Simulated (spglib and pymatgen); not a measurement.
Simulated powder pattern, Co Kα, λ = 1.79026 Å (kinematic, ideal powder, no thermal factors, no anomalous dispersion; the 14 strongest lines at most, above 1 %, up to 2θ = 90°):

```tsv
2θ (°)	I/Imax (%)
37.16	86
37.76	100
37.78	100
40.80	10
46.46	31
53.54	31
53.60	31
55.39	18
67.38	37
67.42	37
68.60	40
79.18	19
80.67	12
80.71	12
```

**Question.** Which structure gives this pattern?
A. Ba2FeWO6, I4/mmm (No. 139), a = b = 5.9227 Å, c = 8.1268 Å, α = β = γ = 90.00°
B. BaYMn2O6, C2/m (No. 12), a = 7.9434 Å, b = 7.8013 Å, c = 7.8561 Å, α = γ = 90.00°, β = 90.52°
C. BaYFe2O5, Pmma (No. 51), a = 7.9488 Å, b = 3.9709 Å, c = 7.7035 Å, α = β = γ = 90.00°

**Answer.** C, BaYFe2O5, Pmma (No. 51), a = 7.9488 Å, b = 3.9709 Å, c = 7.7035 Å, α = β = γ = 90.00°

Other candidates: Ba2FeWO6, DFT-relaxed, Materials Project mp-18845; BaYMn2O6, DFT-relaxed, Materials Project mp-555455.

The structure is the DFT-relaxed one (GGA, GGA+U or r2SCAN) of Materials Project entry mp-542205. Worked out with spglib and pymatgen to 0.01 Å.
